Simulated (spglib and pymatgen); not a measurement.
Space group P6/mmm (No. 191); a = b = 4.307 Å, c = 3.650 Å, α = β = 90.00°, γ = 120.00°

```json
[
 {"atom": "Li", "site": "1a", "symmetry": "6/mmm", "x": "0.0000", "y": "0.0000", "z": "0.0000"},
 {"atom": "C", "site": "6k", "symmetry": "m2m", "x": "0.3336", "y": "0.3336", "z": "0.5000"}
]
```

Problem. Decompose the zone-centre vibrations into irreducible representations and say which are IR or Raman active.

Solution. Point group 6/mmm, 7 atoms in the primitive cell, 21 modes. Γ = A1g + A2g + B2g + E1g + 2E2g + 2A2u + B1u + B2u + 3E1u + E2u. Acoustic: A2u + E1u. IR active: A2u + 2E1u. Raman active: A1g + E1g + 2E2g. Silent: A2g + B2g + B1u + B2u + E2u. (Labels as in phonopy's character tables, standard setting.)

Coordinates from mp-1001581 of the Materials Project (computed, not measured). Worked out with spglib and pymatgen to 0.01 Å.
